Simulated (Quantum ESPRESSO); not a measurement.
# Habitual settings against a tight run: HfN (P1, 4 atoms in the cell)

Self-consistent single point.

```yaml
crystal:
  lattice:
    - [3.13391, 0.00000, 0.00000]
    - [-1.56696, 2.71405, 0.00000]
    - [0.00000, 0.00000, 5.41677]
  atoms:
    - { symbol: Hf, position: [0.69703, 0.35457, 0.74714] }
    - { symbol: Hf, position: [0.34359, 0.69695, 0.25269] }
    - { symbol: N, position: [0.99116, 0.98569, 0.00053] }
    - { symbol: N, position: [0.96822, 0.96278, 0.49964] }
```

Level of theory: PBEsol, GBRV 1.5 ultrasoft (PBESOL) pseudopotentials (plane waves; Quantum ESPRESSO).

Base settings: ecutwfc = 40 Ry; ecutrho = 320 Ry; occupations = smearing; smearing = cold; degauss = 0.0036749 Ry; potentials = {Hf: hf_pbesol_v1.uspp.F.UPF, N: n_pbesol_v1.2.uspp.F.UPF}; K_POINTS = automatic 10 10 5 0 0 0; conv_thr = 1e-09 Ry; mixing_beta = 0.7.

Tight run (finer mesh or higher cutoff; not a proven limit): ecutwfc: 40 Ry → 56 Ry; ecutrho: 320 Ry → 448 Ry; conv_thr: 1e-09 Ry → 7.3e-11 Ry; K_POINTS: automatic 10 10 5 0 0 0 → automatic 14 14 7 0 0 0. It gave Fermi level (on the code's own zero) 18.27 eV; pressure 0.08 GPa; largest force (vector length) 1.987 eV/Å.

Quick runs, as changes from the base:
- A: the base itself
- B: ecutwfc: 40 Ry → 24 Ry; ecutrho: 320 Ry → 192 Ry; smearing: cold → fd; degauss: 0.0036749 Ry → 0.019992 Ry; K_POINTS: automatic 10 10 5 0 0 0 → automatic 6 6 6 0 0 0
- C: ecutwfc: 40 Ry → 28 Ry; ecutrho: 320 Ry → 224 Ry; K_POINTS: automatic 10 10 5 0 0 0 → automatic 8 8 8 1 1 1
- D: ecutwfc: 40 Ry → 20 Ry; ecutrho: 320 Ry → 160 Ry; smearing: cold → gauss; degauss: 0.0036749 Ry → 0.0147 Ry; pseudopotentials: {Hf: hf_pbesol_v1.uspp.F.UPF, N: n_pbesol_v1.2.uspp.F.UPF} → {Hf: hf_lda_v1.uspp.F.UPF, N: n_lda_v1.2.uspp.F.UPF}; K_POINTS: automatic 10 10 5 0 0 0 → automatic 2 2 2 1 1 1 [LDA (PZ)]
- E: ecutwfc: 40 Ry → 20 Ry; ecutrho: 320 Ry → 160 Ry; smearing: cold → fd; degauss: 0.0036749 Ry → 0.0147 Ry; pseudopotentials: {Hf: hf_pbesol_v1.uspp.F.UPF, N: n_pbesol_v1.2.uspp.F.UPF} → {Hf: hf_lda_v1.uspp.F.UPF, N: n_lda_v1.2.uspp.F.UPF}; K_POINTS: automatic 10 10 5 0 0 0 → automatic 4 4 4 0 0 0 [LDA (PZ)]
- F: ecutwfc: 40 Ry → 20 Ry; ecutrho: 320 Ry → 160 Ry; degauss: 0.0036749 Ry → 0.036749 Ry; K_POINTS: automatic 10 10 5 0 0 0 → automatic 8 8 8 1 1 1

Energies are extrapolated to zero smearing width, which holds to low order in the width alone (under cold and Methfessel-Paxton smearing the free energy itself is taken).

Dashes: energy of D, E, another energy zero; time of D, E, under 30 s.

† marks runs with another functional, U, potentials or spin treatment: their distance from the tight run is not a convergence error alone.

The count of work is k-points × plane waves × bands × iterations; it is no time. Core times come from one kind of shared machine and are given to one figure; runs under 30 s give none.

The starting cell comes from a database of computed structures (which also holds hypothetical and non-ambient phases and stackings), without a prior relaxation at this level. Its atoms were displaced at random from the sites of space group no. 194. In the base run, forces exceed 1 eV/Å.

```
run  energy less tight (meV/atom)  pressure less tight (GPa)  largest miss in a force vector (eV/Å)  count of work / tight  core time / tight (rough)
---  ----------------------------  -------------------------  -------------------------------------  ---------------------  -------------------------
A                            10.1                      -0.71                                  0.010                   0.21                        0.2
B                           353.4                     -20.04                                  0.134                  0.043                       0.05
C                           128.9                      -7.43                                  0.039                   0.37                        0.3
D†                              –                     -74.27                                  0.226                 0.0034                          –
E†                              –                     -71.60                                  0.182                  0.011                          –
F                          1170.9                     -63.59                                  0.155                   0.22                        0.2
```

Among the runs at the tight run's level, the energy misses run from 10.1 to 1170.9 meV/atom.
